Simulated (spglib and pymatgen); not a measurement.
**YbZnAu structure problem**

YbZnAu: orthorhombic, a = 7.1401 Å, b = 4.3557 Å, c = 8.1630 Å, α = 90.00°, β = 90.00°, γ = 90.00°.

Task: Compute d for (3 3 -2) and (-1 3 -2) and their interplanar angle.

Result: d(3 3 -2) = 1.186 Å, d(-1 3 -2) = 1.344 Å, angle between normals 40.7°; both lie in the zone [023].

Task: Compute d for (123) and (-2 3 3) and their interplanar angle.

Result: d(123) = 1.654 Å, d(-2 3 3) = 1.206 Å, angle between normals 34.7°; both lie in the zone [-3 -9 7].

Task: Give the spacings of the planes (110) and (0 -1 2) and the angle between them.

Result: d(110) = 3.718 Å, d(0 -1 2) = 2.978 Å, angle between normals 125.7°; both lie in the zone [2 -2 -1].

Structure: Materials Project mp-13027, relaxed with DFT. By spglib and pymatgen, symprec 0.01 Å.
